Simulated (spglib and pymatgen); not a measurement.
Space group Pnma (No. 62); a = 10.8735 Å, b = 6.2794 Å, c = 5.0264 Å, α = 90.00°, β = 90.00°, γ = 90.00°

| atom | site | symmetry | x | y | z |
|---|---|---|---|---|---|
| Mn | 4c | .m. | 0.2218 | 0.2500 | 0.5092 |
| Zn | 4a | -1 | 0.0000 | 0.0000 | 0.0000 |
| Ge | 4c | .m. | 0.4064 | 0.2500 | 0.0672 |
| O | 8d | 1 | 0.3375 | 0.0268 | 0.2295 |
| O | 4c | .m. | 0.0902 | 0.7500 | 0.2156 |
| O | 4c | .m. | 0.0549 | 0.2500 | 0.2678 |

Q: Expand the sites to the full conventional cell.

A: 28 atoms, in fractional coordinates:

| atom | x | y | z |
|---|---|---|---|
| Mn | 0.2218 | 0.2500 | 0.5092 |
| Mn | 0.2782 | 0.7500 | 0.0092 |
| Mn | 0.7218 | 0.2500 | 0.9908 |
| Mn | 0.7782 | 0.7500 | 0.4908 |
| Zn | 0.0000 | 0.0000 | 0.0000 |
| Zn | 0.0000 | 0.5000 | 0.0000 |
| Zn | 0.5000 | 0.0000 | 0.5000 |
| Zn | 0.5000 | 0.5000 | 0.5000 |
| Ge | 0.0936 | 0.7500 | 0.5672 |
| Ge | 0.4064 | 0.2500 | 0.0672 |
| Ge | 0.5936 | 0.7500 | 0.9328 |
| Ge | 0.9064 | 0.2500 | 0.4328 |
| O | 0.1625 | 0.5268 | 0.7295 |
| O | 0.1625 | 0.9732 | 0.7295 |
| O | 0.3375 | 0.0268 | 0.2295 |
| O | 0.3375 | 0.4732 | 0.2295 |
| O | 0.6625 | 0.5268 | 0.7705 |
| O | 0.6625 | 0.9732 | 0.7705 |
| O | 0.8375 | 0.0268 | 0.2705 |
| O | 0.8375 | 0.4732 | 0.2705 |
| O | 0.0902 | 0.7500 | 0.2156 |
| O | 0.4098 | 0.2500 | 0.7156 |
| O | 0.5902 | 0.7500 | 0.2844 |
| O | 0.9098 | 0.2500 | 0.7844 |
| O | 0.0549 | 0.2500 | 0.2678 |
| O | 0.4451 | 0.7500 | 0.7678 |
| O | 0.5549 | 0.2500 | 0.2322 |
| O | 0.9451 | 0.7500 | 0.7322 |

Structure: Materials Project mp-1193910, relaxed with DFT. (spglib and pymatgen; tolerance 0.01 Å.)
